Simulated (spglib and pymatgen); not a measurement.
**NdNi2B2C in I4/mmm**

```cif
data_C2B4Nd2Ni4
_chemical_formula_sum 'Nd2 Ni4 B4 C2'
_space_group_name_H-M_alt 'I4/mmm'
_space_group_IT_number 139
_space_group_name_Hall '-I 4 2'
_cell_length_a 3.68113
_cell_length_b 3.68113
_cell_length_c 9.97209
_cell_angle_alpha 90.000
_cell_angle_beta 90.000
_cell_angle_gamma 90.000
loop_
_atom_site_label
_atom_site_type_symbol
_atom_site_symmetry_multiplicity
_atom_site_Wyckoff_symbol
_atom_site_fract_x
_atom_site_fract_y
_atom_site_fract_z
_atom_site_occupancy
Nd1 Nd 2 a 0.00000 0.00000 0.00000 1
Ni1 Ni 4 d 0.00000 0.50000 0.25000 1
B1 B 4 e 0.00000 0.00000 0.34996 1
C1 C 2 b 0.00000 0.00000 0.50000 1
```

Task: Describe the stacking of atomic layers parallel to (001) and the surface mesh of an ideal cut.

Result: Surface mesh 3.681 Å × 3.681 Å, angle 90.0°, area 13.55 Å². The stacking repeats (up to a lateral shift) every 4.986 Å. Layers (atoms within 0.1 Å grouped), per mesh:

```csv
layer,height (Å),atoms,gap to next (Å)
1,0.00,B,1.00
2,1.00,Ni2,1.00
3,1.99,B,1.50
4,3.49,C Nd,1.50
```

Structure: Materials Project mp-6102, relaxed with DFT. Analysis: spglib and pymatgen, 0.01 Å.
